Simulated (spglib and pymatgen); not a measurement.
Space group I4mm (No. 107); a = b = 4.8054 Å, c = 11.4226 Å, α = β = γ = 90.00°

```csv
atom,site,symmetry,x,y,z
Sr,2a,4mm,0.0000,0.0000,0.9970
Sn,2a,4mm,0.0000,0.0000,0.4113
Sn,4b,2mm.,0.0000,0.5000,0.2457
Pd,2a,4mm,0.0000,0.0000,0.6409
```

Do the factor-group analysis of the Γ-point phonons.

Point group 4mm, 5 atoms in the primitive cell, 15 modes. Γ = 4A1 + B1 + 5E. Acoustic: A1 + E. IR active: 3A1 + 4E. Raman active: 3A1 + B1 + 4E. Silent: none. (Labels as in phonopy's character tables, standard setting.)

Structure: Materials Project mp-30834, relaxed with DFT. Worked out with spglib and pymatgen to 0.01 Å.
